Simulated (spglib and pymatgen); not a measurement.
TmCoC2: a form to analyse

An unreduced description of a crystal follows.

```
TmCoC2
1.0
   -3.46303     4.45494     0.00000
    3.46303     0.00000     0.00000
    0.00000    -2.22747    -2.96400
C Co Tm
2 1 1
Cartesian
 -1.26646   1.78472  -0.52193
  2.19657   0.40823  -0.52193
  2.19657  -1.13100  -1.65145
  0.46505   1.09647  -2.34117
```

Problem. Reduce this cell to its standard setting and name the space group.

Solution. Orthorhombic, point group mm2, Pearson symbol oS8; the primitive cell holds 4 atoms. Sites, in one of the equivalent choices of origin:

Space group Amm2 (No. 38); a = 3.463 Å, b = 4.455 Å, c = 5.928 Å, α = 90.00°, β = 90.00°, γ = 90.00°

| atom | site | symmetry | x | y | z |
|---|---|---|---|---|---|
| Tm | 2a | mm2 | 0.0000 | 0.0000 | 0.9924 |
| Co | 2b | mm2 | 0.5000 | 0.5000 | 0.1088 |
| C | 4e | m.. | 0.5000 | 0.1545 | 0.2993 |

Coordinates from mp-13502 of the Materials Project (computed, not measured). (spglib and pymatgen; tolerance 0.01 Å.)
